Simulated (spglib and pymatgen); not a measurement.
Total pair distribution g(r) of the ideal crystal, all pairs weighted alike, broadened by a Gaussian of σ = 0.08 Å:

```tsv
r (Å)	g(r)
1.9	0.00
2.0	0.03
2.1	0.20
2.2	0.34
2.3	0.17
2.4	0.14
2.5	0.76
2.6	1.33
2.7	1.91
2.8	2.08
2.9	1.38
3.0	1.45
3.1	2.19
3.2	2.37
3.3	3.20
3.4	2.75
3.5	0.79
3.6	0.29
3.7	0.38
3.8	0.47
3.9	0.41
4.0	0.19
4.1	0.08
4.2	0.26
4.3	0.50
4.4	0.59
4.5	0.71
4.6	0.91
4.7	0.55
4.8	0.39
4.9	1.03
5.0	1.84
5.1	1.92
5.2	1.56
5.3	0.87
5.4	0.64
5.5	1.13
5.6	2.04
5.7	1.91
5.8	1.24
5.9	0.83
6.0	0.48
```

Task: Which structure gives this pair distribution?
(A) Sc5(In2Rh)2, Pbam (No. 55), a = 7.7085 Å, b = 17.6445 Å, c = 3.3182 Å, α = β = γ = 90.00°
(B) Sc4Co7Ge6, Im-3m (No. 229), a = b = c = 7.8544 Å, α = β = γ = 90.00°
(C) Sc3InB, Pm-3m (No. 221), a = b = c = 4.6890 Å, α = β = γ = 90.00°
(D) Sc6InCo2, Immm (No. 71), a = 8.8864 Å, b = 8.8874 Å, c = 9.3023 Å, α = β = γ = 90.00°

Result: D, Sc6InCo2, Immm (No. 71), a = 8.8864 Å, b = 8.8874 Å, c = 9.3023 Å, α = β = γ = 90.00°

Other candidates: Sc4Co7Ge6, DFT-relaxed, Materials Project mp-1190179; Sc3InB, DFT-relaxed, Materials Project mp-19726; Sc5(In2Rh)2, DFT-relaxed, Materials Project mp-18645.

Coordinates from mp-1209292 of the Materials Project (computed, not measured). Worked out with spglib and pymatgen to 0.01 Å.
